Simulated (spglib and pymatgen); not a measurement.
**AlH5(SeO4)2 structure problem**

AlH5(SeO4)2: monoclinic, a = 7.4879 Å, b = 6.5854 Å, c = 8.9346 Å, α = 90.00°, β = 125.98°, γ = 90.00°.

Task: Give the spacings of the planes (010) and (1 2 -1) and the angle between them.

Result: d(010) = 6.585 Å, d(1 2 -1) = 2.991 Å, angle between normals 24.7°; both lie in the zone [-1 0 -1].

Task: Give the spacings of the planes (301) and (010) and the angle between them.

Result: d(301) = 1.703 Å, d(010) = 6.585 Å, angle between normals 90.0°; both lie in the zone [-1 0 3].

Task: Give the spacings of the planes (-1 2 3) and (100) and the angle between them.

Result: d(-1 2 3) = 2.176 Å, d(100) = 6.059 Å, angle between normals 80.1°; both lie in the zone [0 3 -2].

The structure is the DFT-relaxed one (GGA, GGA+U or r2SCAN) of Materials Project entry mp-1214960. (spglib and pymatgen; tolerance 0.01 Å.)
